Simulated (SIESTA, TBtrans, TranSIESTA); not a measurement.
# Guests and defects between Sn chains

With the same Sn chains as leads, which guests or defects pass current best?

How it was computed: SIESTA 5.4.2 with TranSIESTA and TBtrans: numerical atomic orbitals, PseudoDojo norm-conserving files converted to PSML, energy shift 0.01 Ry unless named, half-infinite leads by self-energies, 300 K. The conductance is the thermal mean of T(E) in units of G0 = 2e²/h for one cell. All rows: PBE, DZP, open boundaries.

What came out:

```tsv
row	bridge	relaxed	distance between chain ends (Å)	G (G0)	thermopower (µV/K)
1	2 Zr atoms in a Sn chain	no	7.8	2.69	−1.22
2	two P atoms in line	no	6.8	2.61	0.141
3	one Pt atom in line	yes	5.0	2.15	−1.51
4	H2	no	4.1	1.87	1.49
5	C5 chain	no	9.1	1.57	−0.193
6	BN	yes	5.4	1.17	−0.161
```

What this shows: The conductance runs from 2.69 G0 (2 Zr atoms in a Sn chain) to 1.17 G0 (BN), a factor of 2.3; the bare chain has 3.00 channels at its Fermi level. 5 of the 6 pass over half of those channels and 0 under 2 %.

What the numbers leave out: Evenly spaced chains of single atoms are idealised leads; no spin-orbit coupling. Where a guest sits on top of or beside the chain, the chain is unbroken and the distance spans its own bonds. No row is spin-polarised, though low-coordinated Pt and Zr can carry moments. Some rows are relaxed and some keep typed bond lengths, so part of the order can come from that difference. Of the 420 sessions of this class, the number left out whole is 136, for an early edition of the runs, faulty files, no convergence, a gapped lead or one at a band edge, G over 15 % from T(E_F), a Fermi level near vacuum, forces over 9 eV/Å or a relaxation far from its end, over 0.1 electron out of balance, couplings past the next layer or a poor join to the electrodes, a rerun that disagreed, or no guest. 63 sessions, partly the same, have records that are kept apart from joined tables.

Measured cost of this study's runs, whether or not they are used above (PBE, basis DZP), on shared hosts:

| program | run | formula | atoms | k-mesh | transverse mesh | hardware | runs | wall time |
| --- | --- | --- | --- | --- | --- | --- | --- | --- |
| SIESTA | SCF | Sn | 3 | 1×1×2 | 1×1 | 2 MPI ranks of Arm Neoverse V2 | 2 | 5.2 to 6 s each |
| TranSIESTA | SCF | ZrSn5; Sn5P | 12 | 1×1×2 | 1×1 | 2 MPI ranks of Arm Neoverse V2 | 2 | 34 to 47 s each |
| TBtrans | transmission | ZrSn5; Sn5P | 12 | 1×1×2 | 1×1 | 2 MPI ranks of Arm Neoverse V2 | 2 | 2.2 s each |
| SIESTA | relaxation | Sn10Pt | 11 | 1×1×4 | – | 4 MPI ranks of Arm Neoverse V2 | 1 | 55 s |
| SIESTA | SCF | Sn | 3 | 1×1×2 | 1×1 | 4 MPI ranks of Arm Neoverse V2 | 1 | 3.8 s |
| TranSIESTA | SCF | Sn10Pt | 11 | 1×1×2 | 1×1 | 4 MPI ranks of Arm Neoverse V2 | 1 | 29 s |
| TBtrans | transmission | Sn10Pt | 11 | 1×1×2 | 1×1 | 4 MPI ranks of Arm Neoverse V2 | 1 | 1.4 s |
| SIESTA | SCF | Sn | 3 | 1×1×2 | 1×1 | 2 MPI ranks of Arm Neoverse V1 | 1 | 4.9 s |
| TranSIESTA | SCF | Sn5H | 12 | 1×1×2 | 1×1 | 2 MPI ranks of Arm Neoverse V1 | 1 | 36 s |
| TBtrans | transmission | Sn5H | 12 | 1×1×2 | 1×1 | 2 MPI ranks of Arm Neoverse V1 | 1 | 2.3 s |
| SIESTA | SCF | Sn | 3 | 1×1×2 | 1×1 | 4 MPI ranks of Arm Neoverse V1 | 2 | 3.2 to 4.3 s each |
| TranSIESTA | SCF | Sn2C; Sn10BN | 12 to 15 | 1×1×2 | 1×1 | 4 MPI ranks of Arm Neoverse V1 | 2 | 23 to 26 s each |
| TBtrans | transmission | Sn2C; Sn10BN | 12 to 15 | 1×1×2 | 1×1 | 4 MPI ranks of Arm Neoverse V1 | 2 | 1.6 s each |
| SIESTA | relaxation | Sn10BN | 12 | 1×1×3 | – | 4 MPI ranks of Arm Neoverse V1 | 1 | 3.9 min |

Each time is that of one step. Some steps read the files of earlier runs, which need not all be listed here.

[Logs are printed without paths, hosts, clocks, repeated set-up lines and the standing remarks that a program may print on its own settings, such as how far it seeks lower states.]
